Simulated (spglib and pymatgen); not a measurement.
Space group R-3m, hexagonal axes (No. 166); a = b = 4.021 Å, c = 24.164 Å, α = β = 90.00°, γ = 120.00°

```json
[
 {"atom": "Cs", "site": "3a", "symmetry": "-3m", "x": "0.0000", "y": "0.0000", "z": "0.0000"},
 {"atom": "Tm", "site": "3b", "symmetry": "-3m", "x": "0.0000", "y": "0.0000", "z": "0.5000"},
 {"atom": "S", "site": "6c", "symmetry": "3m", "x": "0.0000", "y": "0.0000", "z": "0.2263"}
]
```

All Cs atoms are moved by 0.15 Å along [111], the rest is kept.

### Question
Which space group has the crystal after this change?

### Answer
Triclinic, point group 1 (order 1, from 12), Pearson symbol aP4. Geometry alone; nothing is said of energy. Sites in one of the equivalent settings:

Space group P1 (No. 1); a = b = 4.0208 Å, c = 8.3824 Å, α = β = 76.12°, γ = 60.00°

```tsv
atom	site	symmetry	x	y	z
Cs	1a	1	0.0122	0.0000	0.9816
Tm	1a	1	0.5000	0.5000	0.5000
S	1a	1	0.7737	0.7737	0.6789
S	1a	1	0.2263	0.2263	0.3211
```

Coordinates from mp-9089 of the Materials Project (computed, not measured). By spglib and pymatgen, symprec 0.01 Å.
